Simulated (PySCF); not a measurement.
Gas-phase reaction: SnH₃Cl + 6 SnCl₃ ⇌ 3 SnHCl + 4 SnCl₄

Method: PySCF energies (xtb for GFN2) plus ideal-gas RRHO corrections (1 bar). † marks an energy on the PBE0/def2-TZVP geometry and frequencies; other levels use their own. MP2 freezes the core. Open shells (unrestricted): SnCl₃ (multiplicity 2); the rest are closed-shell singlets. GFN2 has no spin-polarisation term. Sn: scalar-relativistic def2 core potential, no spin-orbit coupling. SnH₃Cl, SnCl₃, SnHCl: computed as isolated molecules; such fragments, hydroxides, amides, oligomers or adducts are transient or little studied in the gas. MP2 isn't extrapolated to the basis-set limit; its ΔH°(298 K) is -303.9 kJ in def2-SVP and -352.1 kJ in def2-TZVPP. The harmonic model lacks anharmonicity and excited electronic states, which grow with temperature; levels with a mode under 35 cm⁻¹ are left out. Soft modes under 120 cm⁻¹ make the harmonic entropy rough for SnCl₃, SnCl₄.

ΔH° and ΔS° at 298 K: GFN2-xTB -33 kJ, -102 J/K; HF/def2-TZVP† -177 kJ, -91 J/K; M06-2X/def2-TZVP† -211 kJ, -91 J/K; MP2/def2-SVP† -304 kJ, -91 J/K; MP2/def2-TZVPP† -352 kJ, -91 J/K; PBE/def2-TZVP† -197 kJ, -91 J/K.

### Question
With the heat capacities included, give log10 K (1 bar) at 500, 600, 1600, 2000, 2500 K from GFN2-xTB, HF/def2-TZVP†, M06-2X/def2-TZVP†, MP2/def2-SVP†, MP2/def2-TZVPP†, PBE/def2-TZVP†.

### Answer
```csv
T (K),GFN2-xTB,HF/def2-TZVP†,M06-2X/def2-TZVP†,MP2/def2-SVP†,MP2/def2-TZVPP†,PBE/def2-TZVP†
500,-1.8,13.8,17.3,27.0,32.1,15.9
600,-2.4,10.7,13.7,21.8,25.9,12.5
1600,-3.9,1.2,2.3,5.3,6.9,1.9
2000,-4.1,0.1,0.9,3.4,4.6,0.6
2500,-4.2,-0.8,-0.1,1.8,2.8,-0.4
```
